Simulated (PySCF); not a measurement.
Gas-phase reaction: 3 CH₃NH₂ + 2 C₆H₆ = 3 HNC + 4 C₃H₆ (cyclic)

Energies from PySCF, thermal terms from the rigid-rotor harmonic-oscillator model, ideal gas at 1 bar. † marks an energy on the PBE0/def2-TZVP geometry and frequencies; other levels use their own. 6-31G* has spherical d functions here. All species are closed-shell singlets. B3LYP is the form with VWN-RPA correlation.

M06-2X/def2-TZVP† gives ΔH°(298 K) = 627 kJ.

### Question
What do PBE0/def2-SVP†, B3LYP/def2-TZVP†, B3LYP/6-31G* give?

### Answer
PBE0/def2-SVP†: 740 kJ; B3LYP/def2-TZVP†: 694 kJ; B3LYP/6-31G*: 716 kJ. For scale, ΔH°(298 K) is 627 kJ at this level, 653 kJ at ωB97M-V/def2-TZVP†, and runs from 574 to 853 kJ over the 18 levels computed.
